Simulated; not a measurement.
Worked example: relaxation of cell and atoms of CoAl (Pm-3m, 2 atoms in the cell).

Level of theory: PBEsol, PAW files made with PBE (plane waves).

The change in words: atoms on their sites; basis.ecutwfc: 420 eV → 355 eV; relax: default → cell and atoms. Reference geometry:
```xyz
2
Lattice="2.8514 0.0000 0.0000 0.0000 2.8514 0.0000 0.0000 0.0000 2.8514" Properties=species:S:1:pos:R:3 pbc="T T T"
Al     1.4257     1.4257     1.4757
Co     0.0000     0.0000     0.0000
```

Reference input (self-consistent single point, DFT, PBEsol, plane waves, PAW files made with PBE): basis.ecutwfc = 420 eV; kpoints.mp_grid.grid = 12 12 12; hamiltonian.xc = pbesol; hamiltonian.pseudopotentials = {kind: paw} (the program's default PAW files); scf.occupations.method = gaussian; scf.occupations.width = 0.1 eV. This run's input differs from it in these lines:

Input for the program:
```diff
@@ -7,6 +7,6 @@
   atoms:
-    - { symbol: Al, position: [0.500000, 0.500000, 0.517535] }
+    - { symbol: Al, position: [0.500000, 0.500000, 0.500000] }
     - { symbol: Co, position: [0.000000, 0.000000, 0.000000] }
 basis:
-  ecutwfc: 420.0 eV
+  ecutwfc: 355.0 eV
 kpoints:
@@ -18,2 +18,4 @@
   occupations: { method: gaussian, width: 0.1 eV }
+relax:
+  cell: {}
 output:
```

Log, with long lists cut:

```
   [... SCF lines of the steps left out ...]
relax step   1: F+E_penalty+E_count = -5618.75694671 eV  Δ(F+E_penalty+E_count) = +0.000e0 eV  max|allowed force component| = 2.054e-31 eV/Å  Δτ_max = 0.0000 Å  P = -5.411 GPa  Ω = 23.184 Å³  (6 SCF iters, dr2 threshold 1.00e-7 eV, accepted)
relax step   2: F+E_penalty+E_count = -5618.76935654 eV  Δ(F+E_penalty+E_count) = -1.241e-2 eV  max|allowed force component| = 5.095e-31 eV/Å  Δτ_max = 0.0000 Å  P = -2.106 GPa  Ω = 22.779 Å³  energy of the carried Pulay correction = +2.847e-3 eV  [...]
   [... lines left out ...]
relax step   6: F+E_penalty+E_count = -5618.76880116 eV  Δ(F+E_penalty+E_count) = -2.675e-4 eV  max|allowed force component| = 6.245e-31 eV/Å  Δτ_max = 0.0000 Å  P = -0.002 GPa  Ω = 22.505 Å³  energy of the carried Pulay correction = +2.393e-4 eV  [...]
relax step   7: F+E_penalty+E_count = -5618.76871955 eV  Δ(F+E_penalty+E_count) = +8.161e-5 eV  max|allowed force component| = 4.930e-31 eV/Å  Δτ_max = 0.0000 Å  P = -0.013 GPa  Ω = 22.505 Å³  stress off target by 1.34e-2 GPa  SCF on the basis [...]
basis re-selected at this cell: Δ(F+E_penalty+E_count) = +8.161e-5 eV, ΔP = -0.012 GPa vs the last step
the relaxation is at rest under the 48 symmetry operations that the run kept from its start: a minimum is not shown …
Stability not checked: this state was not tested for a lower state beside it, because too few of the mixer's solves of this state at the end of the SCF gave a …
Free energy (F): -5618.768720 eV
Internal energy: -5618.764447 eV  (E = F + TS)
   [... lines left out ...]
Fermi energy:    14.839378 eV
   [... lines left out ...]
  cell:  # Å, volume = 22.5049 Å³
    - [2.823313354902209, -2.367288889975977e-34, 5.216060266048763e-35]
    - [-2.367288889975977e-34, 2.823313354902209, 1.6049416203226965e-35]
    - [5.216060266048763e-35, 0.0, 2.823313354902209]
  atoms:
    - { symbol: Al, position: [0.5000000000000001, 0.5000000000000001, 0.5000000000000001] }
    - { symbol: Co, position: [1.3522766043210077e-48, -1.0553568180431056e-36, 4.2214272721734025e-36] }
```

The run converged.  The full log also holds: “iter 4 did not close the SCF: its close was put off for the readings that it lacked (scf_convergence_deferred on its scf_iter line)”. The full log also holds: “iter 5 did not close the SCF: its close was put off for the readings that it lacked (scf_convergence_deferred on its scf_iter line)”.

Summary of the result:
- Free energy E − TS (on the zero of these files): -5618.7687 eV
- Fermi level (on the code's own zero): 14.84 eV
- Pressure: -0.01 GPa
- Final cell: a = 2.823 Å, b = 2.823 Å, c = 2.823 Å, α = 90.00°, β = 90.00°, γ = 90.00°
- Final volume per atom: 11.25 Å³
- Relaxation steps: 7

The starting cell has typed, rounded lattice constants, without a prior relaxation at this level. Its lattice was rescaled by up to half a per cent. Spin polarisation is off. The relaxation keeps the symmetry of its start, so its end need not be a minimum. The program's pressure includes its estimate of the finite-basis (Pulay) stress. Without the estimate this run gives -1.21 GPa. The cutoff lies below the one recommended for these files.
